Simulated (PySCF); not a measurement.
Gas-phase reaction: 2 AlCl2F + Cl2 → 2 AlCl3 + 2 F

Computed with PySCF (xtb for GFN2) and rigid-rotor harmonic-oscillator thermochemistry at 1 bar. The comparison is the NASA 1993 polynomial table, which mixes measured and estimated data. † marks an energy on the PBE0/def2-TZVP geometry and frequencies; other levels use their own. MP2 and CCSD(T) freeze the core. 6-31G* has spherical d functions here. Open shells (unrestricted): F (multiplicity 2, electronic degeneracy 6); the rest are closed-shell singlets. GFN2 has no spin-polarisation term. Spin-orbit splitting is ignored; it lowers the true energy and changes the entropy of F. MP2 isn't extrapolated to the basis-set limit; its ΔH°(298 K) is 512.5 kJ in def2-SVP and 583.8 kJ in def2-TZVPP. CCSD(T) isn't extrapolated to the basis-set limit; its ΔH°(298 K) is 474.6 kJ in def2-SVP and 540.1 kJ in def2-TZVPP. The harmonic model lacks anharmonicity and excited electronic states, which grow with temperature; levels with a mode under 35 cm⁻¹ are left out. The table's entry may be an old estimate for AlCl2F, AlCl3 (not checked at source).

| level | ΔH°(298 K), kJ | minus table | ΔG°(1000 K), kJ |
|---|---|---|---|
| table | 571.2 | - | 464.0 |
| CCSD(T)/def2-SVP† | 474.6 | -96.6 | 365.6 |
| GFN2-xTB | 604.6 | 33.4 | 498.5 |
| HF/6-31G* | 260.1 | -311.1 | 150.6 |
| M06-2X/def2-TZVP† | 559.7 | -11.5 | 450.7 |
| MP2/def2-SVP† | 512.5 | -58.7 | 403.5 |
| MP2/def2-TZVPP† | 583.8 | 12.6 | 474.8 |
| PBE/def2-SVP | 575.1 | 3.9 | 467.7 |
| PBE/def2-TZVP† | 600.7 | 29.5 | 491.7 |
| ωB97X-V/def2-TZVP† | 549.8 | -21.4 | 440.8 |
